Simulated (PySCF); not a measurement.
HNa, charge +1, doublet, at a GFN2-xTB geometry (such geometries of metal compounds can be far from the true shape) (a state made from the parent by changing its charge; the spin is typed, not shown lowest); WB97X/6-311G** (PySCF).

Here is a job for PySCF.
```python
from pyscf import gto, scf, dft

mol = gto.M(
    atom='''
Na   -0.00000000   -0.00000000   -0.20220570
H     0.00000000    0.00000000    2.22426270
''',
    basis='6-311g**',
    charge=1,
    spin=1,
    verbose=4,
)

mf = dft.UKS(mol)
mf.xc = 'wb97x'
mf.small_rho_cutoff = 0
mf.kernel()
```

Q: Write the output that PySCF gives for this input, abridged.

A: 
```
PySCF version 2.14.0

[INPUT] verbose = 4
[INPUT] num. atoms = 2
[INPUT] num. electrons = 11
[INPUT] charge = 1
[INPUT] spin (= nelec alpha-beta = 2S) = 1
[INPUT] symmetry False subgroup None
[INPUT] Mole.unit = angstrom
[INPUT] Symbol           X                Y                Z      unit          X                Y                Z       unit  Magmom
[INPUT]  1 Na     0.000000000000   0.000000000000  -0.202205700000 AA    0.000000000000   0.000000000000  -0.382113393826 Bohr   0.0
[INPUT]  2 H      0.000000000000   0.000000000000   2.224262700000 AA    0.000000000000   0.000000000000   4.203247332086 Bohr   0.0

nuclear repulsion = 2.39893885291067
number of shells = 16
number of NR pGTOs = 53
number of NR cGTOs = 32
basis = 6-311g**
ecp = {}

******** <class 'pyscf.dft.uks.UKS'> ********
method = UKS
initial guess = minao
damping factor = 0
level_shift factor = 0
DIIS = <class 'pyscf.scf.diis.CDIIS'>
diis_start_cycle = 1
diis_space = 8
diis_damp = 0
SCF conv_tol = 1e-09
SCF conv_tol_grad = None
SCF max_cycles = 50
direct_scf = True
direct_scf_tol = 1e-13
number electrons alpha = 6  beta = 5
XC library pyscf.dft.libxc version 7.1.2
    S. Lehtola, C. Steigemann, M. J. T. Oliveira, and M. A. L. Marques,  SoftwareX 7, 1–5 (2018)
XC functionals = wb97x
    J.-D. Chai and M. Head-Gordon,  J. Chem. Phys. 128, 084106 (2008)
radial grids:
    Treutler-Ahlrichs [JCP 102, 346 (1995); DOI:10.1063/1.469408] (M4) radial grids

becke partition: Becke, JCP 88, 2547 (1988); DOI:10.1063/1.454033
pruning grids: <function nwchem_prune>
grids dens level: 3
symmetrized grids: False
atomic radii adjust function: <function treutler_atomic_radii_adjust>
small_rho_cutoff = 0
Set gradient conv threshold to 3.16228e-05
tot grids = 27912
init E= -162.596002037851

cycle= 1 E= -162.551875196247  delta_E= 0.0441  |g|= 0.107  |ddm|= 0.558
cycle= 2 E= -162.572630715762  delta_E= -0.0208  |g|= 0.0365  |ddm|= 0.151
cycle= 3 E= -162.5742916417  delta_E= -0.00166  |g|= 0.0177  |ddm|= 0.0468
cycle= 4 E= -162.574462753375  delta_E= -0.000171  |g|= 0.00196  |ddm|= 0.0156
cycle= 5 E= -162.574470549274  delta_E= -7.8e-06  |g|= 0.000281  |ddm|= 0.00559
cycle= 6 E= -162.574470706248  delta_E= -1.57e-07  |g|= 7.97e-05  |ddm|= 0.0011
cycle= 7 E= -162.574470711765  delta_E= -5.52e-09  |g|= 2.6e-05  |ddm|= 0.00017
cycle= 8 E= -162.574470712182  delta_E= -4.16e-10  |g|= 1.27e-06  |ddm|= 5.25e-05
Extra cycle  E= -162.574470712183  delta_E= -1.19e-12  |g|= 5.85e-07  |ddm|= 1.29e-06
converged SCF energy = -162.574470712183  <S^2> = 0.7500105  2S+1 = 2.0000105
```
